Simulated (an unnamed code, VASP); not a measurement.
# BP in two plane-wave programs, part 2 of 2

One calculation is typed for both programs; each brings its own data sets and cutoff. How far apart do they land?

VASP 6.6.1 and the unnamed code.

So far: Set-up; VASP: zone-centre phonons, PBEsol.

**3. The unnamed code: zone-centre phonons, PBEsol**

Level of this step: the unnamed code beside VASP: Kohn-Sham DFT, plane waves, PBEsol (unnamed code).

The unnamed code runs on its default PAW (the set named soft_2) files.

The same cell, functional and mesh now go to the unnamed code, which takes its cutoff from its data sets.

File input.yaml:

```yaml
crystal:
  lattice:
    - [0.0, 2.2607562932, 2.2607562932]
    - [2.2607562932, 0.0, 2.2607562932]
    - [2.2607562932, 2.2607562932, 0.0]
  atoms:
    - { symbol: P, position: [0.75, 0.75, 0.75] }
    - { symbol: B, position: [0.0, 0.0, 0.0] }
hamiltonian:
  xc: pbesol
  pseudopotentials: { kind: paw }
kpoints:
  mp_grid: { grid: [8, 8, 8] }
scf:
  occupations: { method: fixed }
phonons:
  method: dfpt
  qpoints: [[0, 0, 0]]
  dielectric: true
  rigid_motions: translations
```

Command:

```console
$ dft run input.yaml --threads 4 --pin off --max-ram 9216MiB --backend cpu --events-out ev --progress --plain --runs-dir out
```

Numbers of over 12 decimals in the logs are rounded to 6 here.

The program printed:

```text
Engine: dft, aarch64-unknown-linux-gnu
Pseudopotentials: kind: paw
Pseudopotential: P, paw, valence charge 5, recommended cutoff 420 eV (normal), P.paw
Pseudopotential: B, paw, valence charge 3, recommended cutoff 420 eV (normal), B.paw
Functional definition: PBEsol
  exchange = pbesol_x
  correlation = pbesol_c
Crystal: 2 atoms, lattice volume = 23.110 Å³
Basis set: ecut = 420 eV, 459 PW (Γ), exchange–correlation on 48×48×48 points (8 copies of the dense FFT grid, shifted against one another)
Bands: 8, of which v1, the nominal top of the filled ones, is band 4 counted from 1 (3 counted from 0)
Symmetry: 24 space group operations
k-points: 95 of 512 (irreducible under 4 space group operations, time reversal used)
Non-local potential: P, projectors of the file, l = 0: 2, l = 1: 2, l = 2: 2
Non-local potential: B, projectors of the file, l = 0: 2, l = 1: 2, l = 2: 1
PAW form: soft (Blöchl's): semilocal exchange-correlation on the pseudo side does not see the compensation charge
PAW frozen core: P, regenerated for the run's functional, and the local potential with it (the file was generated under x = pbe(κ = 0.804, μ = 0.219515), c = pbe(β = 0.066725))
PAW frozen core: B, regenerated for the run's functional, and the local potential with it (the file was generated under x = pbe(κ = 0.804, μ = 0.219515), c = pbe(β = 0.066725))
PAW one-centre angular grid: P, 110 points (default); XC on 64 Gauss nodes
PAW one-centre angular grid: B, 110 points (default); XC on 64 Gauss nodes
Initial density: superposition of atomic densities (neutral atoms: chi_scale 0, normalization atom), corrected by the library's trained network
Initial wavefunctions: pseudopotential atomic-orbital guess
Functional: x = pbesol(κ = 0.804, μ = 0.123457), c = pbesol(β = 0.046)
SCF iter   1: F=—  HF=-893.588534 eV  |F-HF|=—  |Δ(HF+E_count)|=         —  Δρ=4.52e-3  dr2=5.79e-3  ethr=1.77e-3  ⟨swp⟩=5.1  Hψ=5575  notcnv=0  defer=182
preconditioner: auto → none  [insulator: Δε(μ)=1.121 eV  Ē_g=12.830 eV  n_scr=0 (ndim 8)  ℏωp=21.8 eV  f_vac=0.000  ε∞_Penn≈3.9]
SCF iter   2: F=—  HF=-893.587173 eV  |F-HF|=—  |Δ(HF+E_count)|=   1.36e-3  Δρ=1.63e-3  dr2=6.56e-4  ethr=7.23e-5  ⟨swp⟩=2.4  Hψ=1861  notcnv=0  defer=179
SCF iter   3: F=—  HF=-893.587018 eV  |F-HF|=—  |Δ(HF+E_count)|=   1.55e-4  Δρ=5.33e-4  dr2=5.83e-5  ethr=8.20e-6  ⟨swp⟩=3.0  Hψ=1340  notcnv=0  defer=179
SCF iter   4: F=—  HF=-893.587018 eV  |F-HF|=—  |Δ(HF+E_count)|=   4.04e-8  Δρ=1.26e-4  dr2=1.94e-6  ethr=7.28e-7  ⟨swp⟩=2.0  Hψ=1140  notcnv=0  defer=163
SCF iter   5: F=—  HF=-893.587019 eV  |F-HF|=—  |Δ(HF+E_count)|=   8.55e-7  Δρ=3.23e-5  dr2=3.08e-7  ethr=2.43e-8  ⟨swp⟩=2.3  Hψ=1110  notcnv=0  defer=157
SCF iter   6: F=—  HF=-893.587019 eV  |F-HF|=—  |Δ(HF+E_count)|=   1.59e-8  Δρ=1.02e-5  dr2=2.95e-8  ethr=3.85e-9  ⟨swp⟩=2.0  Hψ=1052  notcnv=0  defer=156
SCF iter   7: F=-893.587019 eV  HF=-893.587019 eV  |F-HF|=7.05e-12  |Δ(HF+E_count)|=   9.23e-9  Δρ=2.27e-7  dr2=1.11e-11  ethr=1.25e-12  ⟨swp⟩=10.6  Hψ=6324  notcnv=0
SCF 1 converged in 7 iterations: F = -893.587019 eV  dr2 = 1.11e-11
  greatest PAW one-centre occupation: 0.772 electrons in one spin orbital (limit 2), on the P atom at site 0 (counted from 0), in its partial waves of l = 0
NSCF: frozen V_eff on 13 k-points
DFPT response loops at Γ: preconditioner auto → none (the input reference at scf.mixing.eps_inf says where Resta's filter doesn't serve); β = 0.50; Broyden in place of MSR1
── the response to a field inside a basis, on 8×8×8 k-points: an SCF that follows is theirs, and a resumed run solves both again ──
Bands: 5, of which v1, the nominal top of the filled ones, is band 4 counted from 1 (3 counted from 0)
k-points: 60 of 512 (irreducible under 6 space group operations, time reversal used)
Initial density: handed on by an earlier stage of this run
Initial wavefunctions: pseudopotential atomic-orbital guess (no wavefunctions were taken with the density)
Eigensolver: Dense (60 Hₖ)
SCF iter   1: F=—  HF=-893.589773 eV  |F-HF|=—  |Δ(HF+E_count)|=         —  Δρ=1.68e-4  dr2=1.92e-6  ethr=1.00e-1
preconditioner: auto → none  [insulator: Δε(μ)=1.456 eV  Ē_g=9.876 eV  n_scr=0 (ndim 8)  ℏωp=21.8 eV  f_vac=0.000  ε∞_Penn≈5.9]
SCF iter   2: F=—  HF=-893.589774 eV  |F-HF|=—  |Δ(HF+E_count)|=   8.38e-7  Δρ=8.15e-5  dr2=3.14e-7  ethr=2.40e-8
SCF iter   3: F=-893.589774 eV  HF=-893.589774 eV  |F-HF|=2.75e-9  |Δ(HF+E_count)|=   3.80e-7  Δρ=1.30e-5  dr2=1.27e-8  ethr=3.93e-9
SCF 1 converged in 3 iterations: F = -893.589774 eV  dr2 = 1.27e-8
DFPT response loops at Γ: mixed as the last ones told, above
WARN: field response: ε∞ stands inside a basis, on 8×8×8 points; the force constants stand on the 8×8×8 k-mesh, whose period is 12.01 times the interband length at k = (0.0000, 0.0000, 0.0000), direct gap 3.378 eV, under 14: take them and everything formed from them as unconverged, and compare with a denser kpoints.mp_grid
SCF converged after 7 iterations
Free energy (F): -893.587019 eV
Harris-Foulkes:  -893.587019 eV  (|F-HF|=7.05e-12)
Internal energy: -893.587019 eV  (E = F + TS)
E sigma→0 (E₀):  -893.587019 eV
Fermi energy:    9.374076 eV
--- Per-component energies (eV) ---
  E_band       = 22.546793
  E_kinetic    = 121.945360
  E_local      = -66.926354  (includes V_loc(G=0)·N_el)
  E_nonlocal   = 45.279748
  E_hartree    = 16.605343
  E_xc         = -94.371868
  E_vxc        = -100.591567  (∫ρ·V_xc dr)
  E_paw        = -629.647511  (= ΣΔE_a)
  E_vpaw       = -10.371085  (= ΣTr[D̂ρ^β])
  E_aug_tail   = 0.000000  (compensation charges beyond the density's cutoff)
  E_ewald      = -286.532545
  E_core_change = 0.060807  (= ΣΔE_core)
  E_smearing   = -0.000000  (= −TS)
  E_closure    = -0.000000  (closes the sum)
  Σ components = -893.587019   (vs F -893.587019, Δ=0.00e0)
--- Band table (eV; the first three rows and the last of 95) ---
  k-point 0: bands = ["-6.2101", "9.3741", "9.3741", "9.3741", "12.7525", "12.7525", "12.7525", "16.8798"]
  k-point 1: bands = ["-5.9258", "7.4973", "8.9391", "8.9391", "13.2925", "13.3513", "13.3513", "17.6437"]
  k-point 2: bands = ["-5.0909", "4.4710", "8.2433", "8.2433", "13.3710", "14.1135", "14.1135", "18.9926"]
  k-point 94: bands = ["-0.9868", "1.2810", "3.5764", "3.7799", "14.5981", "16.0306", "16.6226", "16.8421"]
--- Phonons (Γ-DFPT): 2 representative perturbations + reference, on 95 of 512 k-points (Σ response iterations 6) ---
  k mesh reduced under 4 symmetry operations, with k and −k counted as one. Each operation leaves every solved perturbation unchanged. A smaller set is not considered because the run solves the response to a homogeneous field
  ASR residual: 1.516e-4 → 0.000e0 eV/Å²; symmetrization residual: 2.659e-7 eV/Å²
  ASR residual per site (eV/Å²): 1.52e-4 4.54e-5
  Γ frequencies (cm⁻¹): 0.00 0.00 0.00 810.66 810.66 810.66
  ε∞ (high-frequency dielectric tensor):
        9.302897    -0.000000    -0.000000
       -0.000000     9.302897     0.000000
       -0.000000     0.000000     9.302897
  ε⁰ (static dielectric tensor: ions relaxed, cell fixed):
        9.429414    -0.000000    -0.000000
       -0.000000     9.429414     0.000000
       -0.000000     0.000000     9.429414
  ε⁰ − ε∞ (ionic part):
        0.126517    -0.000000     0.000000
       -0.000000     0.126517     0.000000
        0.000000     0.000000     0.126517
  softest optical mode at Γ: 810.66 cm⁻¹; the repairs (sum rule, projections) moved no ω² at Γ by more than (1.17 cm⁻¹)²
  Born effective charges Z* (e; rows j = field, columns β = displacement):
    site 0:
         0.55938   -0.00000    0.00000
        -0.00000    0.55938    0.00000
         0.00000    0.00000    0.55938
    site 1:
        -0.55938    0.00000   -0.00000
         0.00000   -0.55938   -0.00000
        -0.00000   -0.00000   -0.55938
  Z* charge neutrality: 1.295e-4 e pre-enforcement
  solved inside a basis spanned on kpoints, on 8×8×8 k-points, its susceptibility summed on 12×12×12: ε∞ is read to err by 3.1e-2, Z* by 5.6e-3 e (field_mesh: kpoints solves on kpoints); Z* is corrected for what the basis lacks
  optical modes at Γ without the LO–TO term, one row a degenerate level:
      ω (cm⁻¹)  modes    IR ((D/Å)²/amu)
        810.66      3             2.7026
  optical modes at Γ + LO–TO along q̂ = [1.0000, 0.0000, 0.0000]:
      ω (cm⁻¹)  modes    IR ((D/Å)²/amu)
        810.66      2             1.8017
        816.16      1             0.9009
  optical modes at Γ + LO–TO along q̂ = [0.0000, 1.0000, 0.0000]:
      ω (cm⁻¹)  modes    IR ((D/Å)²/amu)
        810.66      2             1.8017
        816.16      1             0.9009
  optical modes at Γ + LO–TO along q̂ = [0.0000, 0.0000, 1.0000]:
      ω (cm⁻¹)  modes    IR ((D/Å)²/amu)
        810.66      2             1.8017
        816.16      1             0.9009
--- Phonons (arbitrary-q DFPT): 1 explicit q-point ---
  q = [0, 0, 0] (of the zone-centre solve; hermiticity 2.75e-8, symmetrization 7.34e-16): 0.00 0.00 0.00 810.66 810.66 810.66
  sum rule: each row above includes the acoustic sum rule's correction from the zone centre's row sums; it moved no ω² by more than (1.15 cm⁻¹)²
```

It took 8.2 s on 4 threads of Arm Neoverse N1, shared host; peak memory 0.38 GiB.

The column dr2 measures how far the density is from self-consistency, as an energy; F and HF (Harris–Foulkes) agree once it is small.

**4. Differences**

Known differences besides the PAW data sets themselves: the cutoff is 420 eV in the unnamed code and 450 eV in VASP; the unnamed code makes its cores anew for this functional, VASP keeps those of its PBE data sets; VASP leaves aspherical gradient terms in its spheres out (LASPH is not set), the unnamed code keeps them. Total energies have different zeros and are not compared.

The two programs side by side:

```tsv
quantity	unnamed code	VASP	difference
ε∞ xx	9.30	9.64	-3.54 %
ε∞ yy	9.30	9.64	-3.54 %
ε∞ zz	9.30	9.64	-3.54 %
Born charge of P1 (mean of the diagonal) (e)	0.56	0.54	+0.02
Born charge of B2 (mean of the diagonal) (e)	-0.56	-0.54	-0.02
mode 4 to 6 (cm⁻¹)	810.7	811.4	-0.09 %
```

**5. Summary of results**

```yaml
difference_in_mode_4_to_6_zone_centre_phonons_pbesol: -0.092 %
difference_in_eps_infinity_xx_zone_centre_phonons_pbesol: -3.5 %
```

In words: The difference in mode 4 to 6 is -0.092 % (zone-centre phonons, PBEsol), within the 3 % picked in this series as the mark of a large difference. Among the rows given in per cent, the largest difference of the zone-centre phonons, PBEsol pair is in ε∞ xx, -3.5 %; the dielectric tensor converges slowly with the mesh, which the unnamed code refines and VASP takes as typed. How closely two codes agree says nothing of how well the functional describes the real material.

[Lines on the potential files, build, host, timing and source positions are cut from VASP's logs without a mark.]

[Logs are printed without paths, hosts, clocks, repeated set-up lines and the standing remarks that a program may print on its own settings, such as how far it seeks lower states.]

[Hosts, paths, dates, database ids (printed as entryN), source tags and the programs' standing remarks are cut or masked in the printed files.]
